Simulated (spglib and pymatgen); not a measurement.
```cif
data_Ga6Nd2
_chemical_formula_sum 'Nd2 Ga6'
_space_group_name_H-M_alt 'P63/mmc'
_space_group_IT_number 194
_space_group_name_Hall '-P 6c 2c'
_cell_length_a 6.46660
_cell_length_b 6.46660
_cell_length_c 4.51854
_cell_angle_alpha 90.000
_cell_angle_beta 90.000
_cell_angle_gamma 120.000
loop_
_atom_site_label
_atom_site_type_symbol
_atom_site_symmetry_multiplicity
_atom_site_Wyckoff_symbol
_atom_site_fract_x
_atom_site_fract_y
_atom_site_fract_z
_atom_site_occupancy
Nd1 Nd 2 d 0.66667 0.33333 0.25000 1
Ga1 Ga 6 h 0.14018 0.28036 0.25000 1
```

### Question
Describe the stacking of atomic layers parallel to (101) and the surface mesh of an ideal cut.

### Answer
Surface mesh 6.467 Å × 7.889 Å, angle 114.2°, area 46.53 Å². The stacking repeats (up to a lateral shift) every 3.517 Å. Layers (atoms within 0.1 Å grouped), per mesh:

```tsv
layer	height (Å)	atoms	gap to next (Å)
1	0.00	Ga2	0.77
2	0.77	Ga2	1.08
3	1.85	Nd	0.19
4	2.04	Ga	0.21
5	2.25	Ga	0.19
6	2.44	Nd	1.08
```

The structure is the DFT-relaxed one (GGA, GGA+U or r2SCAN) of Materials Project entry mp-864621. Worked out with spglib and pymatgen to 0.01 Å.
